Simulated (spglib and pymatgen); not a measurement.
Film: Hg, I-42d (No. 122), a = b = 6.4543 Å, c = 6.6894 Å, α = β = γ = 90.00°.

Substrate: Cu, Fm-3m (No. 225), a = b = c = 3.5774 Å, α = β = γ = 90.00°; face (001).

Task: Find a small coincidence cell for low-index faces of Hg on Cu (001), and its misfit.

Result: This is not unique; one that fits is lattice matching after Zur and McGill, cells up to 250 Å², about 3 % in length and 1 % in angle, strain as put on the film; geometry alone, chemistry at the interface ignored.

```
film face  film meshes  substrate meshes  area (Å²)  side 1 (Å)  side 2 (Å)  angle (°)  strain 1 (%)  strain 2 (%)
---------  -----------  ----------------  ---------  ----------  ----------  ---------  ------------  ------------
(001)                2                13       83.2        9.12        9.12       90.0          -0.1          -0.1
(100)             none                 –          –           –           –          –             –             –
(110)                6                28      179.2        5.66       31.70       88.0          -0.0          -2.1
(101)                4                19      121.6        5.66       21.61       84.0          -0.0          +1.3
```

Cu: Structure: Materials Project mp-30, relaxed with DFT.

The structure is the DFT-relaxed one (GGA, GGA+U or r2SCAN) of Materials Project entry mp-1096992. Worked out with spglib and pymatgen to 0.01 Å.
